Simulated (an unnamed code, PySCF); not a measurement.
Gas-phase reaction (SMILES): CCC[C@H](C)O -> [CH2]CC + C[CH]O; the C-C bond at the site shown breaks (other sites are not compared here).

Geometries: B3LYP-D3(BJ)/def2-TZVP minima from the unnamed code, one conformer each, not searched for the lowest. Correlated levels leave the core frozen unless marked. UHF or UKS for open shells. Spin-orbit coupling is left out. No relativistic terms. CBS marks a two-point X^-3 extrapolation of the correlation energy; Hartree-Fock from the larger set. [CCSD(T)-MP2]/basis is that difference in the basis named. Thermal terms are rigid-rotor harmonic-oscillator values from B3LYP-D3(BJ) frequencies (unnamed code or PySCF) at 298.15 K and 1 atm. 1 Eh = 627.5095 kcal/mol.

```json
[
 {"species": "CCC[C@H](C)O", "E, RI-MP2/CBS(cc-pVTZ,cc-pVQZ)+[CCSD(T)-MP2]/cc-pVTZ (unnamed code) (Eh)": "-272.66632", "E, B3LYP-D3(BJ)/def2-TZVPD (unnamed code + dftd3) (Eh)": "-273.12255", "H - E (Eh)": "0.17355"},
 {"species": "[CH2]CC", "E, RI-MP2/CBS(cc-pVTZ,cc-pVQZ)+[CCSD(T)-MP2]/cc-pVTZ (unnamed code) (Eh)": "-118.30302", "E, B3LYP-D3(BJ)/def2-TZVPD (unnamed code + dftd3) (Eh)": "-118.52953", "H - E (Eh)": "0.09416"},
 {"species": "C[CH]O", "E, RI-MP2/CBS(cc-pVTZ,cc-pVQZ)+[CCSD(T)-MP2]/cc-pVTZ (unnamed code) (Eh)": "-154.21543", "E, B3LYP-D3(BJ)/def2-TZVPD (unnamed code + dftd3) (Eh)": "-154.45921", "H - E (Eh)": "0.07108"}
]
```

**Question.** Work out ΔE and ΔH at 298.15 K at the first level, then ΔH at the second.

**Answer.** 
1. ΔE = [(-118.30302) + (-154.21543)] - [(-272.66632)] = 0.14787 Eh = 92.8 kcal/mol at RI-MP2/CBS(cc-pVTZ,cc-pVQZ)+[CCSD(T)-MP2]/cc-pVTZ.
2. The terms H - E add up to -0.00831 Eh, so ΔH = (0.14787 + (-0.00831))×627.5095 = 87.6 kcal/mol.
3. At B3LYP-D3(BJ)/def2-TZVPD the same steps give ΔE = 84.0 and ΔH = 78.8 kcal/mol, a shift of -8.8 from the first level.
4. These values are not checked against measurement here, since the tables used lack a sound gas-phase enthalpy of formation for at least one species.
